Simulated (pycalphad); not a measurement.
CALPHAD calculation (pycalphad, COST 507 light-alloy database (1999)), 1 atm. No gas phase is included, though pure Mg would boil below 1650 K. The database dates from 1999; later assessments differ in places, in temperatures and in the compounds included. Not assessed as a whole: an extrapolation from subsystems, which can miss ternary compounds. Kinetics are ignored, which matters at the lower temperatures.

## Al-2.31Mn-1.29Cr-0.82Mg (at.%): equilibrium cooling sequence

```json
[
 {"T (K)": "1077.9", "phases above": "LIQUID", "phases below": "AL11CR2 + LIQUID"},
 {"T (K)": "1010.5", "phases above": "AL11CR2 + LIQUID", "phases below": "AL11CR2 + AL13CR2 + LIQUID"},
 {"T (K)": "1010.2", "phases above": "AL11CR2 + AL13CR2 + LIQUID", "phases below": "AL13CR2 + LIQUID"},
 {"T (K)": "1000.6", "phases above": "AL13CR2 + LIQUID", "phases below": "AL13CR2 + AL4MN + LIQUID"},
 {"T (K)": "973.7", "phases above": "AL13CR2 + AL4MN + LIQUID", "phases below": "AL13CR2 + AL6MN + LIQUID"},
 {"T (K)": "927.8", "phases above": "AL13CR2 + AL6MN + LIQUID", "phases below": "AL13CR2 + AL6MN + FCC_A1 + LIQUID"},
 {"T (K)": "917.5", "phases above": "AL13CR2 + AL6MN + FCC_A1 + LIQUID", "phases below": "AL13CR2 + AL6MN + FCC_A1"},
 {"T (K)": "621.5", "phases above": "AL13CR2 + AL6MN + FCC_A1", "phases below": "AL12MN + AL13CR2 + AL6MN + FCC_A1"},
 {"T (K)": "585.7", "phases above": "AL12MN + AL13CR2 + AL6MN + FCC_A1", "phases below": "AL12MN + AL13CR2 + FCC_A1"},
 {"T (K)": "367.9", "phases above": "AL12MN + AL13CR2 + FCC_A1", "phases below": "AL12MN + AL13CR2 + ALMG_BETA + FCC_A1"}
]
```

Changes were sought between steps of 50 K, so a narrower field can be missed.

Database names, with the compositions (at.%) that they take in these runs: AL11CR2: Al 85 Cr 15; AL13CR2: Al 87 Cr 13; AL4MN: Al 80 Mn 20; AL6MN: Al 86 Mn 14; AL12MN: Al 92 Mn 8; ALMG_BETA: Al 61 Mg 39. FCC_A1 is fcc.
